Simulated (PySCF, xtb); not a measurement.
Al2(mu-Cl)2(H)4 (Al2Cl2H4), SMILES [AlH2][Cl].[AlH2][Cl] (of the two monomers; the molecule is their bridged dimer), neutral, multiplicity 1.

Harmonic wavenumbers (cm⁻¹) from GFN2-xTB in xtb at its own minimum, in rising order: 88, 176, 254, 330, 363, 363, 377, 377, 405, 432, 514, 667, 744, 764, 1806, 1806, 1821, 1829.

Task: What does PySCF 2.14.0 with PBE-D3(BJ)/def2-SVP give at its own minimum? (Estimate from the structure and the level; the computed values follow.)

Result: 34, 188, 256, 344, 351, 359, 420, 425, 451, 478, 599, 692, 712, 734, 1912, 1917, 1936, 1938. Paired by order, the mean absolute difference is 50 cm⁻¹ and the zero-point energies are 18.8 and 19.7 kcal/mol.
